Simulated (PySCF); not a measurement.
Gas-phase reaction: 4 SiO(OH)2 + 4 HO2 = 2 Si2O(OH)6 + 3 O2

Energies from PySCF (xtb for GFN2), thermal terms from the rigid-rotor harmonic-oscillator model, ideal gas at 1 bar. † marks an energy on the PBE0/def2-TZVP geometry and frequencies; other levels use their own. MP2 freezes the core. 6-31G* has spherical d functions here. Open shells (unrestricted): HO2 (multiplicity 2), O2 (multiplicity 3); the rest are closed-shell singlets. GFN2 has no spin-polarisation term. B3LYP is the form with VWN-RPA correlation. No R ln 2 is added for the mirror-image form of Si2O(OH)6. SiO(OH)2, Si2O(OH)6: computed as isolated molecules; such fragments, hydroxides, amides, oligomers or adducts are transient or little studied in the gas. MP2 isn't extrapolated to the basis-set limit; its ΔH°(298 K) is -1893.7 kJ in def2-SVP and -1849.2 kJ in def2-TZVPP. The harmonic model lacks anharmonicity and excited electronic states, which grow with temperature; levels with a mode under 35 cm⁻¹ are left out. Internal rotation in SiO(OH)2, Si2O(OH)6 is treated as a harmonic vibration of one conformer, which makes the entropy rough.

```csv
level,"ΔE electronic, kJ","ΔH°(298 K), kJ","ΔS°(298 K), J/K","ΔG°(2000 K), kJ"
B3LYP/6-31G*,-1693,-1665,-588,-605
B3LYP/def2-TZVP†,-1656,-1632,-563,-631
GFN2-xTB,-741,-719,-541,229
HF/def2-TZVP†,-1848,-1824,-563,-823
M06-2X/def2-TZVP†,-1854,-1830,-563,-829
MP2/def2-SVP†,-1918,-1894,-563,-893
MP2/def2-TZVPP†,-1873,-1849,-563,-849
PBE/def2-TZVP†,-1597,-1573,-563,-572
PBE0/def2-TZVP,-1733,-1709,-563,-708
LDA/def2-TZVP†,-1782,-1758,-563,-757
ωB97X-V/def2-TZVP†,-1782,-1757,-563,-757
```
ΔH° is lowest at MP2/def2-SVP† and highest at GFN2-xTB. No reference value is set beside these.
